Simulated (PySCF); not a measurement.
Gas-phase reaction: 4 GeHCl₃ + Ge₃H₈ = 4 GeH₃ + 3 GeCl₄

Energies from PySCF, thermal terms from the rigid-rotor harmonic-oscillator model, ideal gas at 1 bar. † marks an energy on the PBE0/def2-TZVP geometry and frequencies; other levels use their own. MP2 freezes the core. Open shells (unrestricted): GeH₃ (multiplicity 2); the rest are closed-shell singlets. Ge: all electrons, no relativistic terms. GeH₃: computed as isolated molecules; such fragments, hydroxides, amides, oligomers or adducts are transient or little studied in the gas. MP2 isn't extrapolated to the basis-set limit.

ωB97X-V/def2-TZVP† gives ΔH°(298 K) = 636 kJ.

Problem. What do MP2/def2-TZVPP†, PBE0/def2-TZVP, r2SCAN/def2-TZVP† give?

Solution. MP2/def2-TZVPP†: 622 kJ; PBE0/def2-TZVP: 603 kJ; r2SCAN/def2-TZVP†: 586 kJ. For scale, ΔH°(298 K) is 636 kJ at this level, 606 kJ at ωB97M-V/def2-TZVP†, and runs from 453 to 687 kJ over the 18 levels computed.
